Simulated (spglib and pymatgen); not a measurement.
Nd3Er in P6₃/mmc

Space group P6₃/mmc (No. 194); a = b = 7.4169 Å, c = 5.8612 Å, α = β = 90.00°, γ = 120.00°

```
atom  site  symmetry       x       y       z
----  ----  --------  ------  ------  ------
Nd      6h       mm2  0.1684  0.3368  0.2500
Er      2d      -6m2  0.6667  0.3333  0.2500
```

All Nd atoms are moved by 0.15 Å along [001], the rest is kept.

Problem. Give the symmetry of the changed crystal and its independent sites.

Solution. Hexagonal, point group 6mm (order 12, from 24), Pearson symbol hP8. Sites in one of the equivalent settings:

Space group P6₃mc (No. 186); a = 7.417 Å, b = 7.417 Å, c = 5.861 Å, α = 90.00°, β = 90.00°, γ = 120.00°

```tsv
atom	site	symmetry	x	y	z
Nd	6c	.m.	0.1684	0.3368	0.2756
Er	2b	3m.	0.6667	0.3333	0.2500
```

Coordinates from mp-1186267 of the Materials Project (computed, not measured). Analysis: spglib and pymatgen, 0.01 Å.
